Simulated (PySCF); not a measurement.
Zn(Br)(GeH3) (BrGeH₃Zn), SMILES [GeH3][Zn][Br].

Coordinates come from a PBE-D3(BJ)/def2-SVP optimisation.

All values below come from PySCF with TDDFT-PBE0/def2-SVPD.

Vertical excitations; the highest root listed may be one member of a degenerate set. Gas-phase values at a fixed geometry. State labels are in the subgroup Cs.

Computed excitation energies, oscillator strengths and character:
```json
[
 {"state": "S1", "symmetry": "A\"", "energy (eV)": "5.91", "λ (nm)": "210", "f": "0.001", "main pairs": "HOMO→LUMO+2, HOMO−1→LUMO (degenerate set)"},
 {"state": "S2", "symmetry": "A'", "energy (eV)": "5.91", "λ (nm)": "210", "f": "0.001", "main pairs": "HOMO→LUMO+1, HOMO−2→LUMO (degenerate set)"},
 {"state": "S3", "symmetry": "A\"", "energy (eV)": "5.97", "λ (nm)": "208", "f": "0.000", "main pairs": "HOMO−1→LUMO+1 50 %, HOMO−2→LUMO+2 50 %"},
 {"state": "S4", "symmetry": "A'", "energy (eV)": "6.00", "λ (nm)": "207", "f": "0.000", "main pairs": "HOMO−1→LUMO+2, HOMO−2→LUMO+1 (degenerate set)"},
 {"state": "S5", "symmetry": "A\"", "energy (eV)": "6.00", "λ (nm)": "207", "f": "0.000", "main pairs": "HOMO−2→LUMO+2, HOMO−1→LUMO+1 (degenerate set)"},
 {"state": "S6", "symmetry": "A\"", "energy (eV)": "6.03", "λ (nm)": "205", "f": "0.065", "main pairs": "HOMO−1→LUMO, HOMO→LUMO+2 (degenerate set)"},
 {"state": "S7", "symmetry": "A'", "energy (eV)": "6.03", "λ (nm)": "205", "f": "0.065", "main pairs": "HOMO−2→LUMO, HOMO→LUMO+1 (degenerate set)"},
 {"state": "S8", "symmetry": "A'", "energy (eV)": "6.15", "λ (nm)": "201", "f": "0.145", "main pairs": "HOMO→LUMO 55 %, HOMO−2→LUMO+1 21 %, HOMO−1→LUMO+2 21 %"},
 {"state": "S9", "symmetry": "A'", "energy (eV)": "6.68", "λ (nm)": "186", "f": "0.775", "main pairs": "HOMO→LUMO 38 %, HOMO−1→LUMO+2 25 %, HOMO−2→LUMO+1 25 %"},
 {"state": "S10", "symmetry": "A\"", "energy (eV)": "7.46", "λ (nm)": "166", "f": "0.000", "main pairs": "HOMO−3→LUMO+1 49 %, HOMO−4→LUMO+2 49 %"},
 {"state": "T1", "symmetry": "A\"", "energy (eV)": "5.16", "λ (nm)": "240", "f": "0", "main pairs": "HOMO→LUMO+2 (degenerate set)"},
 {"state": "T2", "symmetry": "A'", "energy (eV)": "5.16", "λ (nm)": "240", "f": "0", "main pairs": "HOMO→LUMO+1 (degenerate set)"},
 {"state": "T3", "symmetry": "A'", "energy (eV)": "5.27", "λ (nm)": "235", "f": "0", "main pairs": "HOMO→LUMO 97 %"},
 {"state": "T4", "symmetry": "A\"", "energy (eV)": "5.67", "λ (nm)": "219", "f": "0", "main pairs": "HOMO−1→LUMO 95 %"}
]
```
Triplets are in the Tamm–Dancoff approximation, which puts them higher than full response would, so one can lie above its singlet here.
